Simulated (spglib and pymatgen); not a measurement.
Space group I4/mmm (No. 139); a = 7.170 Å, b = 7.170 Å, c = 4.124 Å, α = 90.00°, β = 90.00°, γ = 90.00°

```json
[
 {"atom": "Be", "site": "8f", "symmetry": "..2/m", "x": "0.2500", "y": "0.2500", "z": "0.2500"},
 {"atom": "Be", "site": "8i", "symmetry": "m2m.", "x": "0.0000", "y": "0.3467", "z": "0.0000"},
 {"atom": "Be", "site": "8j", "symmetry": "m2m.", "x": "0.0000", "y": "0.2135", "z": "0.5000"},
 {"atom": "Fe", "site": "2a", "symmetry": "4/mmm", "x": "0.0000", "y": "0.0000", "z": "0.0000"}
]
```

Question: Describe the stacking of atomic layers parallel to (101) and the surface mesh of an ideal cut.

Answer: Surface mesh 5.473 Å × 5.473 Å, angle 98.2°, area 29.65 Å². The stacking repeats (up to a lateral shift) every 3.575 Å. Layers (atoms within 0.1 Å grouped), per mesh:

| layer | height (Å) | atoms | gap to next (Å) |
|---|---|---|---|
| 1 | 0.00 | Be4 Fe | 1.02 |
| 2 | 1.02 | Be | 0.22 |
| 3 | 1.24 | Be | 0.55 |
| 4 | 1.79 | Be4 | 0.55 |
| 5 | 2.34 | Be | 0.22 |
| 6 | 2.55 | Be | 1.02 |

Coordinates from mp-1104104 of the Materials Project (computed, not measured). Analysis: spglib and pymatgen, 0.01 Å.
